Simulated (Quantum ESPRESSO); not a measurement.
**Worked example: self-consistent single point of BPt₂ (P1, 6 atoms in the cell) in Quantum ESPRESSO**

Level of theory: LDA (PZ), PSlibrary PAW (LDA) pseudopotentials (plane waves; Quantum ESPRESSO).

The input file:

```fortran
&CONTROL
 calculation = 'scf'
 outdir = './out'
 pseudo_dir = './'
 tprnfor = .true.
 tstress = .true.
/
&SYSTEM
 ibrav = 0
 nat = 6
 ntyp = 2
 ecutwfc = 50
 ecutrho = 500
 occupations = 'smearing'
 smearing = 'fd'
 degauss = 0.0099958
/
&ELECTRONS
 conv_thr = 1.0d-10
 mixing_beta = 0.4
/
ATOMIC_SPECIES
B     10.8100  B.pz-n-kjpaw_psl.1.0.0.UPF
Pt   195.0840  Pt.pz-n-kjpaw_psl.1.0.0.UPF
ATOMIC_POSITIONS {bohr}
B     2.7661104377    1.5945993666   14.7010354618
B     0.0005478367    3.1722626445    4.8764995572
Pt    2.7982391226    1.6165386462    7.5578472024
Pt   -0.0432071601    3.2209143629   12.0190223581
Pt   -0.0278179295    3.1764894782   17.2987506297
Pt    2.8066807879    1.5961856273    2.2637724281
K_POINTS {automatic}
8 8 2  0 0 0
CELL_PARAMETERS {angstrom}
   2.9283100000     0.0000000000     0.0000000000
  -1.4641550000     2.5359910000     0.0000000000
   0.0000000000     0.0000000000    10.3572200000
```

The program printed (abridged):

```
     file Pt.pz-n-kjpaw_psl.1.0.0.UPF: wavefunction(s)  6S 5D renormalized
     G-vector sticks info
     --------------------
     sticks:   dense  smooth     PW     G-vecs:    dense   smooth      PW
     Sum        1045     421    121                98023    24737    4105

     bravais-lattice index     =            0
     lattice parameter (alat)  =       5.5337  a.u.
     unit-cell volume          =     519.0445 (a.u.)^3
     number of atoms/cell      =            6
     number of atomic types    =            2
     number of electrons       =        46.00
     number of Kohn-Sham states=           28
     kinetic-energy cutoff     =      50.0000  Ry
     charge density cutoff     =     500.0000  Ry
     scf convergence threshold =      1.0E-10
     mixing beta               =       0.4000
     number of iterations used =            8  plain     mixing
     Exchange-correlation= SLA  PZ   NOGX NOGC
                           (   1   1   0   0   0   0   0)

     crystal axes: (cart. coord. in units of alat)
               a(1) = (   1.000000   0.000000   0.000000 )
               a(2) = (  -0.500000   0.866025   0.000000 )
               a(3) = (   0.000000   0.000000   3.536927 )

     reciprocal axes: (cart. coord. in units 2 pi/alat)
               b(1) = (  1.000000  0.577350 -0.000000 )
               b(2) = (  0.000000  1.154700  0.000000 )
               b(3) = (  0.000000 -0.000000  0.282731 )

     ./B.pz-n-kjpaw_psl.1.0.0.UPF
     Pseudo is Projector augmented-wave + core cor, Zval =  3.0
     Shape of augmentation charge: PSQ
     Using radial grid of 1059 points,  4 beta functions with:
     Q(r) pseudized with 0 coefficients

     ./Pt.pz-n-kjpaw_psl.1.0.0.UPF
     Pseudo is Projector augmented-wave + core cor, Zval = 10.0
     Shape of augmentation charge: PSQ
     Using radial grid of 1277 points,  6 beta functions with:
     Q(r) pseudized with 0 coefficients

     atomic species   valence    mass     pseudopotential
     B                 3.00    10.81000     B ( 1.00)
     Pt               10.00   195.08400     Pt( 1.00)

     No symmetry found

   Cartesian axes

     site n.     atom                  positions (alat units)
         1        B      tau(   1) = (   0.4998660   0.2881613   2.6566357  )
         2        B      tau(   2) = (   0.0000990   0.5732621   0.8812361  )
         3        Pt     tau(   3) = (   0.5056720   0.2921260   1.3657845  )
         4        Pt     tau(   4) = (  -0.0078080   0.5820540   2.1719670  )
         5        Pt     tau(   5) = (  -0.0050270   0.5740259   3.1260709  )
         6        Pt     tau(   6) = (   0.5071975   0.2884480   0.4090881  )

     number of k points=    68  Fermi-Dirac smearing, width (Ry)=  0.0100
                       cart. coord. in units 2pi/alat
        k(    1) = (   0.0000000   0.0000000   0.0000000), wk =   0.0156250
        k(    2) = (   0.0000000   0.0000000  -0.1413656), wk =   0.0156250
        k(    3) = (   0.0000000   0.1443376   0.0000000), wk =   0.0312500
   [... 65 lines left out ...]

     Dense  grid:    98023 G-vectors     FFT dimensions: (  40,  40, 144)

     Smooth grid:    24737 G-vectors     FFT dimensions: (  25,  25,  90)

     Initial potential from superposition of free atoms

     starting charge      45.9990, renormalised to      46.0000

     Self-consistent Calculation

     iteration #  1     ecut=    50.00 Ry     beta= 0.40
     Davidson diagonalization with overlap
     ethr =  1.00E-02,  avg # of iterations =  2.0

     total energy              =   -2929.18523441 Ry
     estimated scf accuracy    <       1.03660659 Ry

     iteration #  2     ecut=    50.00 Ry     beta= 0.40
     Davidson diagonalization with overlap
     ethr =  2.25E-03,  avg # of iterations =  2.6

     total energy              =   -2929.48019045 Ry
     estimated scf accuracy    <       0.44757195 Ry

     iteration #  3     ecut=    50.00 Ry     beta= 0.40
     Davidson diagonalization with overlap
     ethr =  9.73E-04,  avg # of iterations =  2.0

     total energy              =   -2929.48805699 Ry
     estimated scf accuracy    <       1.62407204 Ry

   [... 14 blocks of this kind left out ...]

     iteration # 18     ecut=    50.00 Ry     beta= 0.40
     Davidson diagonalization with overlap
     ethr =  1.77E-12,  avg # of iterations =  1.8

     total energy              =   -2929.58180511 Ry
     estimated scf accuracy    <          1.1E-10 Ry

     iteration # 19     ecut=    50.00 Ry     beta= 0.40
     Davidson diagonalization with overlap
     ethr =  2.49E-13,  avg # of iterations =  5.6

     End of self-consistent calculation

          k = 0.0000 0.0000 0.0000 (  3105 PWs)   bands (ev):

     3.4755   4.2244   6.4502   7.5831   9.4691  10.0945  10.8352  10.8472
    11.2471  11.2482  11.7229  11.7254  11.8086  11.9450  11.9717  11.9963
    12.0337  12.1311  13.1174  13.1452  13.2934  13.4007  14.2718  14.3098
    15.5157  17.5996  21.3046  21.3960

          k = 0.0000 0.0000-0.1414 (  3104 PWs)   bands (ev):

     3.7806   3.7931   7.0520   7.1216   9.7361   9.7646  10.9769  10.9895
    11.0064  11.0215  11.8035  11.8310  11.8494  11.8564  11.8774  11.8995
    12.4317  12.4469  12.5347  12.5575  13.9268  13.9333  13.9971  14.0138
    16.5352  16.5852  21.4781  21.5033

   [... 66 blocks of this kind left out ...]

     the Fermi energy is    15.5403 ev

!    total energy              =   -2929.58180511 Ry
     estimated scf accuracy    <          1.3E-11 Ry
     smearing contrib. (-TS)   =      -0.01315386 Ry
     internal energy E=F+TS    =   -2929.56865124 Ry

     The total energy is F=E-TS. E is the sum of the following terms:
     one-electron contribution =      71.16366412 Ry
     hartree contribution      =      20.95650179 Ry
     xc contribution           =    -100.39819326 Ry
     ewald contribution        =    -253.37795902 Ry
     one-center paw contrib.   =   -2667.91266487 Ry

     convergence has been achieved in  19 iterations

     Forces acting on atoms (cartesian axes, Ry/au):

     atom    1 type  1   force =    -0.00447959    0.00077596   -0.00694856
     atom    2 type  1   force =     0.00484943    0.00439158    0.00554242
     atom    3 type  2   force =    -0.00182270   -0.00269511   -0.01952312
     atom    4 type  2   force =     0.00226847   -0.00165381    0.01781223
     atom    5 type  2   force =     0.00193438    0.00075271   -0.00447770
     atom    6 type  2   force =    -0.00274999   -0.00157132    0.00759473

     Total force =     0.030845     Total SCF correction =     0.000014

          total   stress  (Ry/bohr**3)                   (kbar)     P=      -92.07
  -0.00058755   0.00002679   0.00000353          -86.43        3.94        0.52
   0.00002679  -0.00060868   0.00000808            3.94      -89.54        1.19
   0.00000353   0.00000808  -0.00068132            0.52        1.19     -100.23

   JOB DONE.
```

The run converged in 19 iterations.

The starting cell comes from a database of computed structures (which also holds hypothetical and non-ambient phases and stackings), without a prior relaxation at this level. Its atoms were displaced at random from the sites of space group no. 194. Spin polarisation is off. With a pressure of about -9 GPa the cell is away from its equilibrium volume at this level.

Cost on one core of a shared machine: roughly 70 s.
